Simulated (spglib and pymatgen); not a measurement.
**La$_{2}$InCuS$_{5}$ structure problem**

```cif
data_Cu4In4La8S20
_chemical_formula_sum 'La8 In4 Cu4 S20'
_space_group_name_H-M_alt 'Pnma'
_space_group_IT_number 62
_space_group_name_Hall '-P 2ac 2n'
_cell_length_a 11.60537
_cell_length_b 3.97965
_cell_length_c 16.91957
_cell_angle_alpha 90.000
_cell_angle_beta 90.000
_cell_angle_gamma 90.000
loop_
_space_group_symop_operation_xyz
  'x, y, z'
  '-x, -y, -z'
  '-x+1/2, -y, z+1/2'
  'x+1/2, y, -z+1/2'
  'x+1/2, -y+1/2, -z+1/2'
  '-x+1/2, y+1/2, z+1/2'
  '-x, y+1/2, -z'
  'x, -y+1/2, z'
loop_
_atom_site_label
_atom_site_type_symbol
_atom_site_symmetry_multiplicity
_atom_site_Wyckoff_symbol
_atom_site_fract_x
_atom_site_fract_y
_atom_site_fract_z
_atom_site_occupancy
La1 La 4 c 0.13540 0.25000 0.59190 1
La2 La 4 c 0.01960 0.75000 0.17850 1
In1 In 4 c 0.19550 0.25000 0.35880 1
Cu1 Cu 4 c 0.09500 0.25000 0.99690 1
S1 S 4 c 0.18240 0.25000 0.11680 1
S2 S 4 c 0.39880 0.25000 0.42650 1
S3 S 4 c 0.11390 0.75000 0.46210 1
S4 S 4 c 0.48650 0.25000 0.19420 1
S5 S 4 c 0.23970 0.25000 0.77020 1
```

Task: Which lines does a powder of this crystal give with Fe Kα radiation (λ = 1.93735 Å)?

Result: Simulated powder pattern, Fe Kα, λ = 1.93735 Å (kinematic, ideal powder, no thermal factors, no anomalous dispersion; the 30 strongest lines at most, above 1 %, up to 2θ = 90°):

```
2θ (°)  d (Å)  I/Imax (%)    hkl
------  -----  ----------  -----
26.48   4.230          18  (004)
27.72   4.044          12  (203)
28.22   3.974         9.7  (104)
29.77   3.771          36  (301)
30.57   3.675          19  (111)
31.96   3.518          18  (302)
34.33   3.282          35  (210)
34.70   3.249          30  (105)
34.99   3.222          27  (211)
35.35   3.190          28  (303)
36.04   3.131          36  (113)
38.70   2.923          13  (205)
40.30   2.812         100  (114)
41.34   2.744          44  (402)
43.12   2.636          28  (312)
43.87   2.593          13  (214)
44.91   2.536         9.4  (206)
45.28   2.517          25  (115)
48.56   2.356          30  (215)
48.81   2.344          21  (410)
53.16   2.165          16  (413)
56.38   2.051          21  (414)
57.24   2.022         9.4  (406)
58.26   1.990          39  (020)
58.35   1.987          11  (208)
59.54   1.951          32  (512)
63.38   1.844         9.2  (118)
64.22   1.822          15  (317)
66.03   1.778          11  (218)
73.93   1.611          16  (422)
```

The structure is the DFT-relaxed one (GGA, GGA+U or r2SCAN) of Materials Project entry mp-1224037. (spglib and pymatgen; tolerance 0.01 Å.)
